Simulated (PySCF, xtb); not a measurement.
Bonds broken one at a time in the series Al Br-H. Isolated molecules, 0 K electronic values unless said otherwise. Strings in code marks are SMILES.

Quantity: homolytic bond dissociation enthalpy at 298 K (no spin–orbit term), in kJ/mol. Thermal and zero-point terms are GFN2-xTB rigid-rotor harmonic values (xtb).

Level 1: PBE-D3(BJ)/def2-TZVP // r2SCAN-D4/def2-TZVP (PySCF)
Level 2: r2SCAN-D4/def2-TZVP (PySCF)
Level 3: PBE/6-31G* // r2SCAN-D4/def2-TZVP (PySCF)
Level 4: frozen-core MP2/6-31G* // r2SCAN-D4/def2-TZVP (PySCF)

| species | level 2 | level 3 | level 4 |
|---|---|---|---|
| Al–Br bond of `[AlH2][Br]`, giving `[AlH2]` and `[Br]` | 442.1 | 430.8 | 428.6 |
| Br–Al bond of `[Br][Al]([Br])[Br]`, giving `[Br]` and `[Br][Al][Br]` | 417.5 | 400.5 | 406.9 |
| Br–Al bond of `[Br][AlH][Br]`, giving `[AlH][Br]` and `[Br]` | 430.6 | 416.3 | 418.2 |

**Question.** What does level 1 give for each?

**Answer.** 
- Al–Br bond of `[AlH2][Br]`, giving `[AlH2]` and `[Br]`: 437.4
- Br–Al bond of `[Br][Al]([Br])[Br]`, giving `[Br]` and `[Br][Al][Br]`: 410.2
- Br–Al bond of `[Br][AlH][Br]`, giving `[AlH][Br]` and `[Br]`: 424.4
